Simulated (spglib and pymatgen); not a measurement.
```cif
data_As3Co3Ni3
_chemical_formula_sum 'Co3 Ni3 As3'
_space_group_name_H-M_alt 'P-62m'
_space_group_IT_number 189
_space_group_name_Hall 'P -6 -2'
_cell_length_a 6.09603
_cell_length_b 6.09603
_cell_length_c 3.40448
_cell_angle_alpha 90.000
_cell_angle_beta 90.000
_cell_angle_gamma 120.000
loop_
_atom_site_label
_atom_site_type_symbol
_atom_site_symmetry_multiplicity
_atom_site_Wyckoff_symbol
_atom_site_fract_x
_atom_site_fract_y
_atom_site_fract_z
_atom_site_occupancy
Co1 Co 3 g 0.39096 0.39096 0.50000 1
Ni1 Ni 3 f 0.00000 0.26163 0.00000 1
As1 As 2 c 0.33333 0.66667 0.00000 1
As2 As 1 b 0.00000 0.00000 0.50000 1
```

**Question.** List the strongest reflections for Cu Kα radiation (λ = 1.54184 Å).

**Answer.** Simulated powder pattern, Cu Kα, λ = 1.54184 Å (kinematic, ideal powder, no thermal factors, no anomalous dispersion; the 30 strongest lines at most, above 1 %, up to 2θ = 90°):

```
2θ (°)  I/Imax (%)         hkl
------  ----------  ----------
16.79          2.4  (1 0 -1 0)
26.18          4.5      (0001)
29.30          7.2  (1 1 -2 0)
31.26          9.4  (1 0 -1 1)
39.69          100  (1 1 -2 1)
43.38           84  (2 0 -2 1)
45.46           33  (2 1 -3 0)
51.96           52  (3 0 -3 0)
53.21           42  (2 1 -3 1)
53.86           29      (0002)
60.78          3.6  (2 2 -4 0)
62.49          2.0  (1 1 -2 2)
63.54          4.9  (3 1 -4 0)
67.31          4.5  (2 2 -4 1)
69.94          4.0  (3 1 -4 1)
71.48          1.7  (4 0 -4 0)
73.07           14  (2 1 -3 2)
78.11           29  (3 0 -3 2)
79.06          2.9  (3 2 -5 0)
84.01          6.5  (4 1 -5 0)
85.00           29  (3 2 -5 1)
85.53          2.9  (2 2 -4 2)
87.97          3.7  (3 1 -4 2)
89.89          5.7  (4 1 -5 1)
```

Coordinates from mp-1079542 of the Materials Project (computed, not measured). Analysis: spglib and pymatgen, 0.01 Å.
